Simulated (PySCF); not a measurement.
Metal–ligand bonds in Ti(OCH3)3–Y. All species are isolated molecules in the gas phase. One relaxed conformer stands for each flexible species; it need not be the lowest. Multiplicities are imposed; where one is given, others were not computed. Strings in code marks are SMILES.

Calculation: B3LYP-D3(BJ)/def2-TZVP // TPSS-D3(BJ)/def2-SVP (PySCF 2.14.0). B3LYP has the VWN-RPA correlation part, as in Gaussian. 

```tsv
species	highest occupied spin orbital (eV)
Y = Cl ([Ti(OCH3)3(Cl)])	–
Y = F ([Ti(OCH3)3(F)])	–
Y = SH ([Ti(OCH3)3(SH)])	–
free radical OH (`[OH]`)	-8.82
free radical NH2 (`[NH2]`)	-8.54
free radical CH3	-6.45
free radical N(CH3)2	[?]
free radical SH (`[SH]`)	-7.17
```

What belongs in the gaps?


- free radical N(CH3)2, highest occupied spin orbital (eV): -6.89
